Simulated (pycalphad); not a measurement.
An equivalent pycalphad script:

```python
from pycalphad import Database, equilibrium, calculate, variables as v
import numpy as np
db = Database('COST507.tdb')
comps = ['ZR', 'AL', 'VA']
phases = ['AL2ZR', 'AL2ZR3', 'AL3ZR', 'AL3ZR2', 'AL3ZR5', 'AL4ZR5', 'ALZR', 'ALZR2', 'ALZR3', 'BCC_A2', 'FCC_A1', 'HCP_A3', 'LIQUID', 'OMEGA']
eq = equilibrium(db, comps, phases, {v.X('AL'): 0.347, v.T: np.arange(2350, 499, -40), v.P: 101325, v.N: 1}, output=['HM', 'SM'])
```

Source of the numbers: pycalphad with the COST 507 light-alloy database (1999); pressure 1 atm. The database dates from 1999; later assessments differ in places, in temperatures and in the compounds included. Amounts are mole fractions of atoms. Kinetics are ignored, which matters at the lower temperatures.

Results at three of the temperatures:

```
T = 2350.00 K, P = 101325 Pa, N = 1 mol of atoms
G = -196642 J/mol, H = 57581 J/mol, S = 108.18 J/(mol K)  (SER reference)
chemical potentials (J/mol): Zr -192955, Al -203579
phase             fraction      x(Zr)      x(Al)
LIQUID              1.0000     0.6530     0.3470
```

```
T = 1630.00 K, P = 101325 Pa, N = 1 mol of atoms
G = -123943 J/mol, H = 9679 J/mol, S = 81.98 J/(mol K)  (SER reference)
chemical potentials (J/mol): Zr -111400, Al -147546
phase             fraction      x(Zr)      x(Al)
AL3ZR5              0.8122     0.6250     0.3750
BCC_A2              0.1878     0.7741     0.2259
```

```
T = 870.00 K, P = 101325 Pa, N = 1 mol of atoms
G = -69799 J/mol, H = -18018 J/mol, S = 59.52 J/(mol K)  (SER reference)
chemical potentials (J/mol): Zr -50348, Al -106404
phase             fraction      x(Zr)      x(Al)
ALZR2               0.7950     0.6667     0.3333
AL2ZR3              0.2050     0.6000     0.4000
```

Changes of the phase set, refined by bisection:

```csv
T (K),phases above,phases below
1702.1,LIQUID,AL4ZR5 + LIQUID
1701.8,AL4ZR5 + LIQUID,AL2ZR3 + LIQUID
1655.8,AL2ZR3 + LIQUID,AL3ZR5 + LIQUID
1648.7,AL3ZR5 + LIQUID,AL3ZR5 + BCC_A2
1524.4,AL3ZR5 + BCC_A2,AL3ZR5 + ALZR2
1241.7,AL3ZR5 + ALZR2,AL2ZR3 + ALZR2
```

Database names, with the compositions (at.%) that they take in these runs: AL2ZR3: Zr 60 Al 40; AL3ZR5: Zr 62 Al 38; ALZR2: Zr 67 Al 33. BCC_A2 is bcc.
